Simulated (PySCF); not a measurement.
Gas-phase reaction: 2 GeI₂ + F₂ = GeF₂ + GeI₄

Energies from PySCF, thermal terms from the rigid-rotor harmonic-oscillator model, ideal gas at 1 bar. † marks an energy on the PBE0/def2-TZVP geometry and frequencies. MP2 freezes the core. All species are closed-shell singlets. I: scalar-relativistic def2 core potential, no spin-orbit coupling. Ge: all electrons, no relativistic terms. MP2 isn't extrapolated to the basis-set limit; its ΔH°(298 K) is -741.3 kJ in def2-SVP and -778.7 kJ in def2-TZVPP. The harmonic model lacks anharmonicity and excited electronic states, which grow with temperature; levels with a mode under 35 cm⁻¹ are left out. Soft modes under 120 cm⁻¹ make the harmonic entropy rough for GeI₂, GeI₄.

| level | ΔE electronic, kJ | ΔH°(298 K), kJ | ΔS°(298 K), J/K | ΔG°(800 K), kJ |
|---|---|---|---|---|
| MP2/def2-TZVPP† | -783 | -779 | -170 | -646 |
| PBE/def2-TZVP† | -645 | -641 | -170 | -508 |
| PBE0/def2-SVP† | -670 | -666 | -170 | -534 |
| r2SCAN/def2-TZVP† | -700 | -696 | -170 | -563 |
| ωB97M-V/def2-TZVP† | -720 | -716 | -170 | -583 |
| ωB97X-V/def2-TZVP† | -737 | -733 | -170 | -601 |
ΔH° is lowest at MP2/def2-TZVPP† and highest at PBE/def2-TZVP†. No reference value is set beside these.
